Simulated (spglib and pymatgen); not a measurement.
CeCuGeH: one structure

This cell was written in a non-standard basis with a shifted origin.

```yaml
crystal:
  lattice:
    - [0.00000, 0.00000, 8.26664]
    - [-4.15622, 0.00000, 0.00000]
    - [-2.07811, -3.59939, 0.00000]
  atoms:
    - { symbol: Ce, position: [0.08931, 0.88281, 0.44552] }
    - { symbol: Ce, position: [0.58931, 0.88281, 0.44552] }
    - { symbol: Cu, position: [0.83351, 0.21614, 0.77885] }
    - { symbol: Cu, position: [0.34511, 0.54948, 0.11218] }
    - { symbol: Ge, position: [0.30712, 0.21614, 0.77885] }
    - { symbol: Ge, position: [0.87150, 0.54948, 0.11218] }
    - { symbol: H, position: [0.54726, 0.54948, 0.11218] }
    - { symbol: H, position: [0.63136, 0.21614, 0.77885] }
```

**Question.** What is the symmetry of this crystal? Give space group, standard cell and sites.

**Answer.** Trigonal, point group -3m, Pearson symbol hP8; the primitive cell holds 8 atoms. Sites, in one of the equivalent choices of origin:

Space group P-3m1 (No. 164); a = b = 4.1562 Å, c = 8.2666 Å, α = β = 90.00°, γ = 120.00°

```tsv
atom	site	symmetry	x	y	z
Ce	1b	-3m.	0.0000	0.0000	0.5000
Ce	1a	-3m.	0.0000	0.0000	0.0000
Cu	2d	3m.	0.3333	0.6667	0.2442
Ge	2d	3m.	0.6667	0.3333	0.2822
H	2d	3m.	0.3333	0.6667	0.0421
```

Coordinates from mp-1226908 of the Materials Project (computed, not measured). By spglib and pymatgen, symprec 0.01 Å.
